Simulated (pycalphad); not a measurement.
All values are pycalphad results on the COST 507 light-alloy database (1999) (1 atm), not direct measurements. These are 1990s assessments: newer ones move some temperatures and phases. Phase fractions are per mole of atoms. Kinetics are ignored, which matters at the lower temperatures.

Problem. Give the equilibrium state of Mg-0.5311Al-0.4956Mn (wt.%) at 217 °C.

Solution. HCP_A3, fraction 0.995, with 0.18 Al, <0.01 Mn wt.%; AL8MN5_D810, fraction 0.005, with 40.6 Al, 59.4 Mn wt.%; AL11MN4, fraction 0.000, with 57.5 Al, 42.5 Mn wt.%.

Problem. Give the equilibrium state of Mg-0.5311Al-0.4956Mn (wt.%) at 377 °C.

Solution. HCP_A3, fraction 0.996, with 0.28 Al, 0.01 Mn wt.%; AL8MN5_D810, fraction 0.004, with 34.0 Al, 66.0 Mn wt.%.

Database names, with the compositions (at.%) that they take in these runs: AL8MN5_D810: Al 50-58 Mn 42-50; AL11MN4: Al 73 Mn 27. HCP_A3 is hcp.
